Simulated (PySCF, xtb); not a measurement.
BH3Na, SMILES [BH3-][Na], charge -1.

GFN2-xTB (xtb) at its own geometry gives an orbital gap of 1.47 eV.

Coordinates come from a B3LYP-D3(BJ)/def2-TZVPD optimisation.

What does HF/def2-TZVPD (PySCF) give? (An estimate is asked for; the answer gives what the named calculation found.)

gap 3.17 eV (levels -0.23 and 2.94 eV).
